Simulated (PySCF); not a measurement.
C₄H₄Cl₂. Atoms are numbered in the order given.

```xyz
10

C      1.8292     0.4369     0.0000
C      0.4847     0.5566     0.0000
Cl    -0.2289     2.1613     0.0000
C     -0.4847    -0.5566     0.0000
C     -1.8292    -0.4369     0.0000
Cl     0.2289    -2.1613     0.0000
H      2.4729     1.3263     0.0000
H      2.2860    -0.5615     0.0000
H     -2.2860     0.5615     0.0000
H     -2.4729    -1.3263     0.0000
```
Charge 0, spin multiplicity 1.

Geometry: PBE-D3(BJ)/def2-SVP. Other conformers were not sampled.

Level of theory: PBE-D3(BJ)/def2-SVP in PySCF.

Frequencies are harmonic and unscaled.

| mode | ν (cm⁻¹) | IR (km/mol) | moving atoms (share of kinetic energy) |
|---|---|---|---|
| 1 | 65 | 1.2 | C 50 %, Cl 37 %, H 13 % |
| 2 | 248 | 1.3 | C 52 %, Cl 38 %, H 10 % |
| 3 | 303 | 0.0 | Cl 73 %, C 22 % |
| 4 | 328 | 3.9 | C 77 %, H 18 % |
| 5 | 396 | 0.0 | Cl 38 %, C 35 %, H 26 % |
| 6 | 413 | 1.3 | C 50 %, H 31 %, Cl 19 % |
| 7 | 590 | 0.0 | C 70 %, H 28 % |
| 8 | 643 | 0.0 | C 75 %, Cl 14 %, H 12 % |
| 9 | 649 | 0.1 | H 93 % |
| 10 | 703 | 63.5 | C 54 %, Cl 26 %, H 20 % |
| 11 | 727 | 0.0 | H 80 %, C 20 % |
| 12 | 856 | 70.5 | H 72 %, C 28 % |
| 13 | 859 | 0.0 | H 71 %, C 29 % |
| 14 | 862 | 0.0 | H 57 %, C 41 % |
| 15 | 1031 | 57.9 | H 53 %, C 46 % |
| 16 | 1195 | 0.0 | C 76 %, H 24 % |
| 17 | 1322 | 23.5 | H 87 %, C 13 % |
| 18 | 1349 | 0.0 | H 80 %, C 20 % |
| 19 | 1598 | 61.6 | C 90 %, H 10 % |
| 20 | 1640 | 0.0 | C 93 % |
| 21 | 3110 | 3.4 | H 95 % |
| 22 | 3110 | 0.0 | H 95 % |
| 23 | 3221 | 0.0 | H 89 %, C 11 % |
| 24 | 3222 | 1.0 | H 89 %, C 11 % |
